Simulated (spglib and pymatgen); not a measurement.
HoIn3 structure problem

The cell below is in an arbitrary setting: basis, origin, orientation and order of atoms are not standard.

```cif
data_Ho2In6
_chemical_formula_sum 'Ho2 In6'
_space_group_name_H-M_alt 'P 1'
_space_group_IT_number 1
_cell_length_a 6.50859
_cell_length_b 6.50859
_cell_length_c 6.50859
_cell_angle_alpha 120.000
_cell_angle_beta 90.000
_cell_angle_gamma 60.000
loop_
_space_group_symop_operation_xyz
  'x, y, z'
loop_
_atom_site_label
_atom_site_type_symbol
_atom_site_fract_x
_atom_site_fract_y
_atom_site_fract_z
_atom_site_occupancy
Ho1 Ho 0.71480 0.43867 0.45562 1
Ho2 Ho 0.21480 0.43867 0.95562 1
In1 In 0.21480 0.93867 0.95562 1
In2 In 0.71480 0.93867 0.95562 1
In3 In 0.71480 0.93867 0.45562 1
In4 In 0.21480 0.93867 0.45562 1
In5 In 0.21480 0.43867 0.45562 1
In6 In 0.71480 0.43867 0.95562 1
```

Problem. Determine the space group and list the independent atoms.

Solution. Cubic, point group m-3m, Pearson symbol cP4, Cu3Au type structure; the primitive cell holds 4 atoms. Sites, in one of the equivalent choices of origin:

Space group Pm-3m (No. 221); a = 4.6023 Å, b = 4.6023 Å, c = 4.6023 Å, α = 90.00°, β = 90.00°, γ = 90.00°

```
atom  site  symmetry       x       y       z
----  ----  --------  ------  ------  ------
Ho      1a      m-3m  0.0000  0.0000  0.0000
In      3c    4/mm.m  0.0000  0.5000  0.5000
```

Structure: Materials Project mp-21431, relaxed with DFT. By spglib and pymatgen, symprec 0.01 Å.
